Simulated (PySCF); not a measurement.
Gas-phase reaction: 2 Ge3H8 + 2 H ⇌ 3 Ge2H6

Computed with PySCF and rigid-rotor harmonic-oscillator thermochemistry at 1 bar. † marks an energy on the PBE0/def2-TZVP geometry and frequencies; other levels use their own. Open shells (unrestricted): H (multiplicity 2); the rest are closed-shell singlets. Ge: all electrons, no relativistic terms.

| level | ΔH°(298 K), kJ |
|---|---|
| M06-2X/def2-TZVP† | [?] |
| PBE/def2-SVP | -392 |
| PBE/def2-TZVP† | -391 |
| PBE0/def2-SVP† | [?] |
| LDA/def2-TZVP† | [?] |
| ωB97X-V/def2-TZVP† | -408 |

**Question.** Fill in the missing entries.

**Answer.** 
- M06-2X/def2-TZVP†, ΔH°(298 K), kJ: -400
- PBE0/def2-SVP†, ΔH°(298 K), kJ: -393
- LDA/def2-TZVP†, ΔH°(298 K), kJ: -427
